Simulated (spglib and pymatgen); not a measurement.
Mn5Al8: one structure

Here is the system:

```xyz
26
Lattice="6.3008 3.6378 2.5632 -6.3008 3.6378 2.5632 0.0000 -7.2755 2.5632" Properties=species:S:1:pos:R:3 pbc="T T T"
Mn     0.0000     0.0000     1.1603
Mn     4.9653     2.8667     2.0264
Mn    -4.9653     2.8667     2.0264
Mn     0.0000    -5.7335     2.0264
Mn    -4.1500    -2.3960     5.9063
Mn     4.1500    -2.3960     5.9063
Mn     0.0000     4.7920     5.9063
Mn    -2.1842    -1.2610     1.9393
Mn     2.1842    -1.2610     1.9393
Mn     0.0000     2.5221     1.9393
Al     0.0000     0.0000     5.3004
Al     2.2557     1.3023     5.8497
Al    -2.2557     1.3023     5.8497
Al     0.0000    -2.6046     5.8497
Al     1.3843     0.7992     3.1499
Al    -1.3843     0.7992     3.1499
Al     0.0000    -1.5984     3.1499
Al    -2.2371    -1.2916     4.7606
Al     2.2371    -1.2916     4.7606
Al     0.0000     2.5832     4.7606
Al    -3.9487     0.5875     2.5601
Al     1.4656    -3.7134     2.5601
Al     2.4831     3.1259     2.5601
Al    -2.4831     3.1259     2.5601
Al     3.9487     0.5875     2.5601
Al    -1.4656    -3.7134     2.5601
```

Reduce this cell to its standard setting and name the space group.

Trigonal, point group 3m, Pearson symbol hR26; the primitive cell holds 26 atoms. Sites, in one of the equivalent choices of origin:

Space group R3m, hexagonal axes (No. 160); a = b = 12.6015 Å, c = 7.6895 Å, α = β = 90.00°, γ = 120.00°

```
atom  site  symmetry       x       y       z
----  ----  --------  ------  ------  ------
Mn      3a        3m  0.0000  0.0000  0.1509
Mn      9b        .m  0.5254  0.2627  0.2635
Mn      9b        .m  0.2276  0.1138  0.1014
Mn      9b        .m  0.1155  0.2311  0.2522
Al      3a        3m  0.0000  0.0000  0.6893
Al      9b        .m  0.5473  0.0947  0.0941
Al      9b        .m  0.1465  0.0732  0.4096
Al      9b        .m  0.0966  0.5483  0.2858
Al     18c         1  0.3403  0.0538  0.3329
```

The structure is the DFT-relaxed one (GGA, GGA+U or r2SCAN) of Materials Project entry mp-1194040. (spglib and pymatgen; tolerance 0.01 Å.)
